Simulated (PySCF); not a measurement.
Gas-phase reaction: TiO₂ + 2 Br₂ = TiBr₄ + 2 O

Computed with PySCF and rigid-rotor harmonic-oscillator thermochemistry at 1 bar. † marks an energy on the PBE0/def2-TZVP geometry and frequencies; other levels use their own. 6-31G* has spherical d functions here. Open shells (unrestricted): O (multiplicity 3, electronic degeneracy 9); the rest are closed-shell singlets. Spin-orbit splitting is ignored; it lowers the true energy and changes the entropy of O. Br: all electrons, no relativistic terms. The harmonic model lacks anharmonicity and excited electronic states, which grow with temperature; levels with a mode under 35 cm⁻¹ are left out. Soft modes under 120 cm⁻¹ make the harmonic entropy rough for TiBr₄.

ΔH° and ΔS° at 298 K: BLYP/def2-TZVP† 272 kJ, -26 J/K; HF/6-31G* -345 kJ, -28 J/K; PBE/def2-TZVP† 281 kJ, -26 J/K; PBE0/def2-QZVP† 168 kJ, -26 J/K; PBE0/def2-SVP† 150 kJ, -26 J/K; r2SCAN/def2-TZVP† 157 kJ, -26 J/K.

**Question.** With the heat capacities included, give log10 K (1 bar) at 500, 600, 1400, 1800, 2500 K from BLYP/def2-TZVP†, HF/6-31G*, PBE/def2-TZVP†, PBE0/def2-QZVP†, PBE0/def2-SVP†, r2SCAN/def2-TZVP†.

**Answer.** 
```csv
T (K),BLYP/def2-TZVP†,HF/6-31G*,PBE/def2-TZVP†,PBE0/def2-QZVP†,PBE0/def2-SVP†,r2SCAN/def2-TZVP†
500,-29.6,34.7,-30.6,-18.7,-16.9,-17.5
600,-24.8,28.8,-25.6,-15.7,-14.2,-14.7
1400,-10.6,12.4,-10.9,-6.7,-6.0,-6.2
1800,-8.1,9.7,-8.3,-5.1,-4.6,-4.7
2500,-5.6,7.2,-5.8,-3.4,-3.0,-3.2
```
